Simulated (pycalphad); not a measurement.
CALPHAD calculation (pycalphad, COST 507 light-alloy database (1999)), 1 atm. These are 1990s assessments: newer ones move some temperatures and phases. Amounts are mole fractions of atoms.

**Question.** Give the equilibrium state of Al-3.3Ta (at.%) at 800 K.

**Answer.** fcc, fraction 0.869, with 0.03 Ta at.%; AL3M_D022, fraction 0.131, with 25.0 Ta at.%.

**Question.** Give the equilibrium state of Al-3.3Ta (at.%) at 1150 K.

**Answer.** liquid, fraction 0.871, with 0.10 Ta at.%; AL3M_D022, fraction 0.129, with 25.0 Ta at.%.

Database names, with the compositions (at.%) that they take in these runs: AL3M_D022: Al 75 Ta 25.
